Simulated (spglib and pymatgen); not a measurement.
Space group Pmmn, origin choice 1 (No. 59); a = 4.244 Å, b = 5.257 Å, c = 4.489 Å, α = 90.00°, β = 90.00°, γ = 90.00°

| atom | site | symmetry | x | y | z |
|---|---|---|---|---|---|
| Ni | 2b | mm2 | 0.5000 | 0.0000 | 0.3160 |
| Ni | 4e | m.. | 0.0000 | 0.2506 | 0.1717 |
| Sb | 2a | mm2 | 0.0000 | 0.0000 | 0.6780 |

Question: Which lines does a powder of this crystal give with Cu Kα radiation (λ = 1.54184 Å)?

Answer: Simulated powder pattern, Cu Kα, λ = 1.54184 Å (kinematic, ideal powder, no thermal factors, no anomalous dispersion; the 30 strongest lines at most, above 1 %, up to 2θ = 90°):

| 2θ (°) | I/Imax (%) | hkl |
|---|---|---|
| 26.10 | 6.8 | (011) |
| 27.00 | 7.8 | (110) |
| 28.95 | 6.1 | (101) |
| 33.69 | 2.1 | (111) |
| 34.11 | 2.2 | (020) |
| 39.74 | 18 | (021) |
| 40.18 | 16 | (002) |
| 42.60 | 38 | (200) |
| 43.86 | 1.5 | (012) |
| 45.33 | 100 | (121) |
| 45.73 | 38 | (102) |
| 50.65 | 2.3 | (211) |
| 55.67 | 1.1 | (220) |
| 56.84 | 1.1 | (130) |
| 59.67 | 10 | (221) |
| 59.99 | 9.4 | (202) |
| 62.80 | 1.1 | (212) |
| 68.90 | 1.3 | (113) |
| 71.83 | 7.3 | (040) |
| 72.72 | 13 | (023) |
| 79.92 | 17 | (321) |
| 80.20 | 6.7 | (302) |
| 85.64 | 3.3 | (042) |
| 87.25 | 8.6 | (240) |
| 88.10 | 16 | (223) |
| 89.43 | 10 | (142) |

The structure is the DFT-relaxed one (GGA, GGA+U or r2SCAN) of Materials Project entry mp-672371. Analysis: spglib and pymatgen, 0.01 Å.
